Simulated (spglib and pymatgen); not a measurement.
## Li₂VCrO₄ in C2/m

Space group C2/m (No. 12); a = 9.919 Å, b = 2.968 Å, c = 5.144 Å, α = γ = 90.00°, β = 99.33°

| atom | site | symmetry | x | y | z |
|---|---|---|---|---|---|
| Li | 4i | m | 0.2511 | 0.0000 | 0.2574 |
| V | 2b | 2/m | 0.0000 | 0.5000 | 0.0000 |
| Cr | 2c | 2/m | 0.5000 | 0.5000 | 0.5000 |
| O | 4i | m | 0.1137 | 0.0000 | 0.8689 |
| O | 4i | m | 0.6144 | 0.0000 | 0.3761 |

Question: Generate every atomic position in the conventional cell.

Answer: 16 atoms, in fractional coordinates:

```json
[
 {"atom": "Li", "x": "0.2489", "y": "0.5000", "z": "0.7426"},
 {"atom": "Li", "x": "0.2511", "y": "0.0000", "z": "0.2574"},
 {"atom": "Li", "x": "0.7489", "y": "0.0000", "z": "0.7426"},
 {"atom": "Li", "x": "0.7511", "y": "0.5000", "z": "0.2574"},
 {"atom": "V", "x": "0.0000", "y": "0.5000", "z": "0.0000"},
 {"atom": "V", "x": "0.5000", "y": "0.0000", "z": "0.0000"},
 {"atom": "Cr", "x": "0.0000", "y": "0.0000", "z": "0.5000"},
 {"atom": "Cr", "x": "0.5000", "y": "0.5000", "z": "0.5000"},
 {"atom": "O", "x": "0.1137", "y": "0.0000", "z": "0.8689"},
 {"atom": "O", "x": "0.3863", "y": "0.5000", "z": "0.1311"},
 {"atom": "O", "x": "0.6137", "y": "0.5000", "z": "0.8689"},
 {"atom": "O", "x": "0.8863", "y": "0.0000", "z": "0.1311"},
 {"atom": "O", "x": "0.1144", "y": "0.5000", "z": "0.3761"},
 {"atom": "O", "x": "0.3856", "y": "0.0000", "z": "0.6239"},
 {"atom": "O", "x": "0.6144", "y": "0.0000", "z": "0.3761"},
 {"atom": "O", "x": "0.8856", "y": "0.5000", "z": "0.6239"}
]
```

The structure is the DFT-relaxed one (GGA, GGA+U or r2SCAN) of Materials Project entry mp-755540. Worked out with spglib and pymatgen to 0.01 Å.
